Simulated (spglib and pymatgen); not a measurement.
Ba₃RuN₃: one structure

```cif
data_Ba6N6Ru2
_chemical_formula_sum 'Ba6 Ru2 N6'
_space_group_name_H-M_alt 'P63/m'
_space_group_IT_number 176
_space_group_name_Hall '-P 6c'
_cell_length_a 8.22896
_cell_length_b 8.22896
_cell_length_c 5.64985
_cell_angle_alpha 90.000
_cell_angle_beta 90.000
_cell_angle_gamma 120.000
loop_
_atom_site_label
_atom_site_type_symbol
_atom_site_symmetry_multiplicity
_atom_site_Wyckoff_symbol
_atom_site_fract_x
_atom_site_fract_y
_atom_site_fract_z
_atom_site_occupancy
Ba1 Ba 6 h 0.36171 0.26663 0.25000 1
Ru1 Ru 2 c 0.33333 0.66667 0.25000 1
N1 N 6 h 0.11904 0.43438 0.25000 1
```

**Question.** Which lines does a powder of this crystal give with Cu Kα1 radiation (λ = 1.54056 Å)?

**Answer.** Simulated powder pattern, Cu Kα1, λ = 1.54056 Å (kinematic, ideal powder, no thermal factors, no anomalous dispersion; the 30 strongest lines at most, above 1 %, up to 2θ = 90°):

```
2θ (°)  d (Å)  I/Imax (%)                    hkl
------  -----  ----------  ---------------------
12.41   7.126          12             (1 0 -1 0)
24.97   3.563          20             (2 0 -2 0)
26.78   3.326          71             (1 1 -2 1)
29.62   3.014         100             (2 0 -2 1)
31.65   2.825          45                 (0002)
33.23   2.694          42  (1 2 -3 0)+(2 1 -3 0)
36.94   2.431         9.1  (1 2 -3 1)+(2 1 -3 1)
37.84   2.375          15             (3 0 -3 0)
40.73   2.214          11             (2 0 -2 2)
45.87   1.977          16  (3 1 -4 0)+(1 3 -4 0)
46.55   1.949          31  (1 2 -3 2)+(2 1 -3 2)
48.77   1.866          17  (3 1 -4 1)+(1 3 -4 1)
50.13   1.818          13             (3 0 -3 2)
53.46   1.712          11             (1 1 -2 3)
55.11   1.665          17             (2 0 -2 3)
56.22   1.635         4.9  (2 3 -5 0)+(3 2 -5 0)
56.80   1.619          17  (3 1 -4 2)+(1 3 -4 2)
58.74   1.570          20  (2 3 -5 1)+(3 2 -5 1)
65.96   1.415         6.0  (2 3 -5 2)+(3 2 -5 2)
66.10   1.412         5.0                 (0004)
67.75   1.382          13             (5 0 -5 1)
68.80   1.363         6.3  (3 1 -4 3)+(1 3 -4 3)
68.86   1.362         4.7  (4 1 -5 2)+(1 4 -5 2)
76.02   1.251         6.9  (1 2 -3 4)+(2 1 -3 4)
77.20   1.235         9.2  (2 3 -5 3)+(3 2 -5 3)
78.63   1.216         5.2  (4 2 -6 2)+(2 4 -6 2)
84.18   1.149         5.8  (3 1 -4 4)+(1 3 -4 4)
84.36   1.147         6.2  (4 3 -7 1)+(3 4 -7 1)
84.91   1.141         6.8  (2 5 -7 0)+(5 2 -7 0)
85.34   1.137         7.3             (5 0 -5 3)
```

Structure: Materials Project mp-1029537, relaxed with DFT. Worked out with spglib and pymatgen to 0.01 Å.
